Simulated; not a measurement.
Li (bcc), cell Li54, begun in the crystal structure, held near 2 GPa [in the run: it stayed crystalline; mean temperature 329 K (target 300 K); density 0.62 g/cm³, volume -13 % from the start crystal's; one k-point, which a denser mesh shifts by 0.0 GPa in pressure and 0.02 eV/Å in forces]. 

Question: Sketch as numbers the mass-weighted velocity spectrum (vibrational or phonon density of states, unit area over THz) that PBE gives.

Answer: 
```tsv
f (THz)	total
0.3	0.001
0.9	0.015
1.6	0.028
2.3	0.046
3.0	0.031
3.7	0.075
4.4	0.13
5.1	0.14
5.7	0.085
6.4	0.091
7.1	0.11
7.8	0.083
8.5	0.11
9.2	0.17
9.9	0.14
10.6	0.10
11.2	0.042
11.9	0.019
12.6	0.009
13.3	0.006
14.0	0.005
14.7	0.003
15.4	0.002
16.0	0.002
16.7	0.001
```
Each row is the mean over a bin 0.7 THz wide; the run resolves 0.5 THz. So small a cell holds few wavevectors, so the spectrum is spikier than the bulk's.
